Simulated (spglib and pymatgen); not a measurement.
Simulated powder pattern, Fe Kα, λ = 1.93735 Å (kinematic, ideal powder, no thermal factors, no anomalous dispersion; the 14 strongest lines at most, above 1 %, up to 2θ = 90°):

| 2θ (°) | I/Imax (%) |
|---|---|
| 39.33 | 15 |
| 43.87 | 48 |
| 48.95 | 44 |
| 51.57 | 19 |
| 52.01 | 97 |
| 53.30 | 100 |
| 54.23 | 41 |
| 56.68 | 52 |
| 58.93 | 11 |
| 63.65 | 16 |
| 63.92 | 16 |
| 78.85 | 9.1 |
| 83.66 | 20 |
| 84.22 | 17 |

**Question.** Which structure gives this pattern?
A) ReB2, P6₃/mmc (No. 194), a = b = 2.9068 Å, c = 7.4729 Å, α = β = 90.00°, γ = 120.00°
B) Re3B, Cmcm (No. 63), a = 2.9048 Å, b = 9.3533 Å, c = 7.3049 Å, α = β = γ = 90.00°
C) BN, Fmm2 (No. 42), a = 2.5033 Å, b = 6.9906 Å, c = 4.3322 Å, α = β = γ = 90.00°
D) ReOs, P-6m2 (No. 187), a = b = 2.7573 Å, c = 4.3824 Å, α = β = 90.00°, γ = 120.00°

**Answer.** B, Re3B, Cmcm (No. 63), a = 2.9048 Å, b = 9.3533 Å, c = 7.3049 Å, α = β = γ = 90.00°

Other candidates: BN, DFT-relaxed, Materials Project mp-685145; ReOs, DFT-relaxed, Materials Project mp-1219509; ReB2, DFT-relaxed, Materials Project mp-1773.

Structure: Materials Project mp-15671, relaxed with DFT. (spglib and pymatgen; tolerance 0.01 Å.)
